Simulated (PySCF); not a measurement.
Lowest singlet excitation (eV) of eight silicon and germanium compounds: TDA-PBE beside TDA-PBE0, computed with PySCF for isolated molecules in the bases named; differences from unrounded values. The eight are the first of their class met in an unordered collection, after screening for sound electronic states; none was chosen by its value. Each molecule has one DFT geometry for both levels.

```csv
molecule,basis,TDA-PBE0,TDA-PBE,difference
"C2H6O2Si2, SMILES [SiH2]1[SiH2]OC=CO1",def2-SVPD,4.23,3.52,-0.72
"CH₁₀FNSi₃, SMILES C[Si@@H]([SiH2]F)N[SiH3]",def2-SVPD,5.37,4.58,-0.79
"C3H11NSi2, SMILES C=C([SiH3])C[SiH2]N",def2-SVPD,6.02,4.73,-1.30
"C₂H₆FNOSi, SMILES N[SiH2]O/C=C/F",def2-SVPD,5.77,4.78,-0.98
"C3H6N2Si, SMILES N#CC/C=N/[SiH3]",def2-SVPD,4.37,4.15,-0.23
"C₂H₅FO₂Si, SMILES C[Si@H](F)C(=O)O",def2-SVPD,5.03,4.82,-0.21
"BClH₅NO₂Si, SMILES OB(O)N[SiH2]Cl",def2-SVPD,6.34,5.32,-1.02
"Si(F)(OH)2(SMe) (CH₅FO₂SSi), SMILES [Si](SC)(O)(F)O",def2-SVPD,5.77,5.17,-0.60
```

TDA-PBE lies below TDA-PBE0 in 8 and above it in 0 of the eight; the mean signed difference is -0.73 and the largest -1.30 eV.
